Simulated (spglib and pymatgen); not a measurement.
Space group Pnma (No. 62); a = 8.0432 Å, b = 15.5810 Å, c = 8.1692 Å, α = 90.00°, β = 90.00°, γ = 90.00°

```tsv
atom	site	symmetry	x	y	z
Y	8d	1	0.1331	0.6217	0.3359
Y	8d	1	0.0231	0.0981	0.1798
Y	4c	.m.	0.1979	0.2500	0.5027
Sn	8d	1	0.2082	0.0415	0.5334
Sn	4c	.m.	0.0648	0.2500	0.8797
Sn	4c	.m.	0.3301	0.2500	0.1471
```

### Question
How many optical modes are there at Γ, of which symmetry, and which show in IR and Raman spectra?

### Answer
Point group mmm, 36 atoms in the primitive cell, 108 modes. Γ = 15Ag + 12B1g + 15B2g + 12B3g + 12Au + 15B1u + 12B2u + 15B3u. Acoustic: B1u + B2u + B3u. IR active: 14B1u + 11B2u + 14B3u. Raman active: 15Ag + 12B1g + 15B2g + 12B3g. Silent: 12Au. (Labels as in phonopy's character tables, standard setting.)

Coordinates from mp-1203494 of the Materials Project (computed, not measured). (spglib and pymatgen; tolerance 0.01 Å.)
